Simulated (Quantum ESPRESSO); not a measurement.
KRb2ScI6, space group Fm-3m (No. 225):

```
KRb2ScI6
1.0
    0.00000     6.25150     6.25150
    6.25150     0.00000     6.25150
    6.25150     6.25150     0.00000
K Rb Sc I
1 2 1 6
Direct
  0.50000   0.50000   0.50000
  0.75000   0.75000   0.75000
  0.25000   0.25000   0.25000
  0.00000   0.00000   0.00000
  0.76876   0.23124   0.23124
  0.23124   0.76876   0.76876
  0.23124   0.76876   0.23124
  0.76876   0.23124   0.76876
  0.23124   0.23124   0.76876
  0.76876   0.76876   0.23124
```
Geometry: a computed entry of the Materials Project; it was not checked against measured cells. It is KRb2ScI6 in Fm-3m; whether this form has been observed was not checked. Stability against distortions was not tested. The run has no spin polarisation.

```json
[
 {"site": "K", "Wyckoff letter": "b", "site symmetry": "m-3m"},
 {"site": "Rb", "Wyckoff letter": "c", "site symmetry": "-43m"},
 {"site": "Sc", "Wyckoff letter": "a", "site symmetry": "m-3m"},
 {"site": "I", "Wyckoff letter": "e", "site symmetry": "4mm"}
]
```

Cores are frozen. I had no test against all-electron runs. Spin–orbit coupling is left out, a limit on I.

Question: Where does symmetry force the field gradient to vanish or to be axial, and what does PBE PAW (JTH datasets; density from pw.x of a modified build of Quantum ESPRESSO, gradients reconstructed from it by a script) give?

Answer: 
| site | by symmetry | Vzz (a.u.) | η_Q |
|---|---|---|---|
| K | vanishes (cubic site) | 0 | – |
| Rb | vanishes (cubic site) | 0 | – |
| Sc | vanishes (cubic site) | 0 | – |
| I | axial, η = 0 (an axis of order 3 or more) | 2.002 | 0.00 |
